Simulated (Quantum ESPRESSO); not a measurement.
CsRb2ScCl6, space group Fm-3m (No. 225):

```
CsRb2ScCl6
1.0
    0.00000     5.74126     5.74126
    5.74126     0.00000     5.74126
    5.74126     5.74126     0.00000
Cs Rb Sc Cl
1 2 1 6
Direct
  0.50000   0.50000   0.50000
  0.75000   0.75000   0.75000
  0.25000   0.25000   0.25000
  0.00000   0.00000   0.00000
  0.78253   0.21747   0.21747
  0.21747   0.78253   0.78253
  0.21747   0.78253   0.21747
  0.78253   0.21747   0.78253
  0.21747   0.21747   0.78253
  0.78253   0.78253   0.21747
```
The geometry is a computed Materials Project entry, not a measured one. It is CsRb2ScCl6 in Fm-3m; whether this form has been observed was not checked. Stability against distortions was not tested. The run has no spin polarisation.

```csv
site,Wyckoff letter,site symmetry
Cs,b,m-3m
Rb,c,-43m
Sc,a,m-3m
Cl,e,4mm
```

Cores are frozen. Against all-electron runs on small test molecules, this scheme's |Vzz| missed by −3 to −9 % on Cl.

Q: Where does symmetry force the field gradient to vanish or to be axial, and what does PBE PAW (JTH datasets; density from pw.x of a modified build of Quantum ESPRESSO, gradients reconstructed from it by a script) give?

A: 
```json
[
 {"site": "Cs", "by symmetry": "vanishes (cubic site)", "Vzz (a.u.)": "0", "η_Q": "–"},
 {"site": "Rb", "by symmetry": "vanishes (cubic site)", "Vzz (a.u.)": "0", "η_Q": "–"},
 {"site": "Sc", "by symmetry": "vanishes (cubic site)", "Vzz (a.u.)": "0", "η_Q": "–"},
 {"site": "Cl", "by symmetry": "axial, η = 0 (an axis of order 3 or more)", "Vzz (a.u.)": "0.447", "η_Q": "0.00"}
]
```
